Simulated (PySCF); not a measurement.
Gas-phase reaction: 4 ethylsilane = 2 Si₂H₆ + C₃H₅ (allyl) + 5 CH₃

Computed with PySCF and rigid-rotor harmonic-oscillator thermochemistry at 1 bar. S°(298 K) at PBE0/def2-TZVP differs from the NASA 1993 table for C₃H₅ (allyl) (-17 J/mol/K); whether the harmonic model or the table's entry is off was not settled. † marks an energy on the PBE0/def2-TZVP geometry and frequencies. MP2 and CCSD(T) freeze the core. Open shells (unrestricted): C₃H₅ (allyl) (multiplicity 2), CH₃ (multiplicity 2); the rest are closed-shell singlets. MP2 isn't extrapolated to the basis-set limit; its ΔH°(298 K) is 1251.5 kJ in def2-SVP and 1265.7 kJ in def2-TZVPP. CCSD(T) isn't extrapolated to the basis-set limit; its ΔH°(298 K) is 1164.9 kJ in def2-SVP and 1168.2 kJ in def2-TZVPP. The harmonic model lacks anharmonicity and excited electronic states, which grow with temperature; levels with a mode under 35 cm⁻¹ are left out. Internal rotation in ethylsilane, Si₂H₆ is treated as a harmonic vibration of one conformer, which makes the entropy rough. Warning, spin contamination: C₃H₅ (allyl) (CCSD(T)/def2-TZVPP†, MP2/def2-SVP†, MP2/def2-TZVPP†).

ΔH° and ΔS° at 298 K: BLYP/def2-TZVP† 1043 kJ, 586 J/K; CCSD(T)/def2-TZVPP† 1168 kJ, 586 J/K; MP2/def2-SVP† 1252 kJ, 586 J/K; MP2/def2-TZVPP† 1266 kJ, 586 J/K; PBE/def2-TZVP† 1148 kJ, 586 J/K.

Question: With the heat capacities included, give log10 K (1 bar) at 500, 800, 1600, 1800, 2500 K from BLYP/def2-TZVP†, CCSD(T)/def2-TZVPP†, MP2/def2-SVP†, MP2/def2-TZVPP†, PBE/def2-TZVP†.

Answer: 
```
T (K)  BLYP/def2-TZVP†  CCSD(T)/def2-TZVPP†  MP2/def2-SVP†  MP2/def2-TZVPP†  PBE/def2-TZVP†
-----  ---------------  -------------------  -------------  ---------------  --------------
500              -78.0                -91.0          -99.7           -101.2           -89.0
800              -36.6                -44.8          -50.3            -51.2           -43.5
1600              -2.6                 -6.7           -9.4             -9.9            -6.0
1800               1.1                 -2.6           -5.0             -5.4            -2.0
2500               9.1                  6.5            4.7              4.5             6.9
```
